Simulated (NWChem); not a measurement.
Molecule: C₃H₄ClF; SMILES C/C=C(\F)Cl

Results from NWChem. Medium grid unless said otherwise, to which SCAN and Minnesota functionals are sensitive. All runs use the structure optimised with B3LYP/6-31G* (spherical d). Total energies of different functionals are on different scales.

| level | energy (Ha) | highest occupied level (eV) | orbital gap (eV) | dipole (D) |
|---|---|---|---|---|
| PBE/def2-SVP | -675.9969 | -5.84 | 5.29 | 1.49 |
| B3LYP/def2-SVP | -676.4474 | -6.85 | 7.08 | 1.61 |
| Hartree-Fock/def2-SVP | -674.5243 | ? | ? | ? |
| PBE0/def2-SVP | -676.0472 | -7.15 | 7.55 | 1.70 |
| TPSSh/def2-SVP | -676.4575 | -6.47 | 6.39 | 1.68 |
| r2SCAN/def2-SVP | -676.2892 | -6.17 | 5.73 | 1.68 |

Fill in the missing entries.


- Hartree-Fock/def2-SVP, highest occupied level (eV): -9.94
- Hartree-Fock/def2-SVP, orbital gap (eV): 14.38
- Hartree-Fock/def2-SVP, dipole (D): 2.04
